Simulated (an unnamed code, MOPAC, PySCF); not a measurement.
Dimer: CH4 (SMILES C) (first 5 atoms) with C3H8O (SMILES CC(C)O); geometry from B3LYP-D3(BJ)/def2-TZVP, rigid monomers moved along the line of their centres of mass till H3···O9 is 3.61 Å.
(charge 0, multiplicity 1):
```xyz
17

C     -0.0238     0.0860     0.2567
H      0.5508     0.9970     0.4247
H     -0.0284    -0.5165     1.1637
H     -1.0466     0.3504    -0.0104
H      0.4270    -0.4768    -0.5603
C      1.2728     0.7008     5.2321
C      0.0124    -0.1160     5.4826
C     -1.2533     0.6424     5.1297
O      0.0055    -1.3106     4.6901
H      1.2780     1.6047     5.8448
H      1.3334     0.9913     4.1819
H      2.1687     0.1263     5.4820
H     -0.0263    -0.3938     6.5450
H     -2.1300     0.0162     5.2961
H     -1.2365     0.9386     4.0795
H     -1.3449     1.5399     5.7434
H      0.8186    -1.7978     4.8613
```

Monomers are frozen at their geometry in the pair; levels with a basis set take the counterpoise correction. Rows marked so take none.

Rows in 3-21G, 6-31G* carry no dispersion term and start afresh at each structure (6-31G* with six Cartesian d functions). The state that AM1, PM6, PM7 reach isn't checked; PM7 holds dispersion and hydrogen-bond terms.

Programs: unnamed code (Gaussian basis) for Hartree–Fock, density functionals and correlated methods; MOPAC for AM1, PM6, PM7 (differences of heats of formation); PySCF for 3-21G rows, 6-31G* rows, the dispersion terms. Values without a source in brackets are computed.

Other levels give for the interaction energy: PBE/def2-TZVPPD -14.3; B3LYP/def2-TZVPPD 0.0; B3LYP-D3(BJ)/def2-TZVPPD -20.6; wB97M-V/def2-TZVPPD -23.6 meV.

Common cheap choices:

```tsv
level	interaction energy (meV)
AM1	-0.1
PM6	-6.6
PM7	-28.9
HF/6-31G*	-4.3
HF/6-31G* (no counterpoise)	-14.7
BP86/6-31G* (no counterpoise)	-9.7
B3LYP/3-21G (no counterpoise)	-16.1
B3LYP/6-31G*	-2.0
```

The unnamed code is an electronic-structure program.
